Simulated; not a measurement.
HAlFS, SMILES `[F][Al-][SH]` (lower singlet; F–Al–S–H torsion 0°) (charge -1, multiplicity 1). This singlet lies 1.76 eV below the relaxed triplet at the level frozen-core CCSD(T)/aug-cc-pVTZ // PBE0-D3(BJ)/def2-TZVPD.

Z-matrix (Å, degrees):
```
Al
F 1 1.7236
S 1 2.3856 2 97.61
H 3 1.3447 1 92.91 2 -0.06
```
Charge -1, spin multiplicity 1.

The restricted HF start is unstable towards unrestricted orbitals.

Problem. Give the natural occupations of the active orbitals, the CASSCF energy and the corrected energy for frozen-core fic-MRCISD+Q@CASSCF(2e,2o)/aug-cc-pVTZ // PBE0-D3(BJ)/def2-TZVPD.

Solution. 
```
Item                            Value
-----------------------  ------------
natural occupations        1.90, 0.10
CASSCF energy            -739.6880 Ha
corrected energy         -740.2216 Ha
weight of the reference         0.883
```
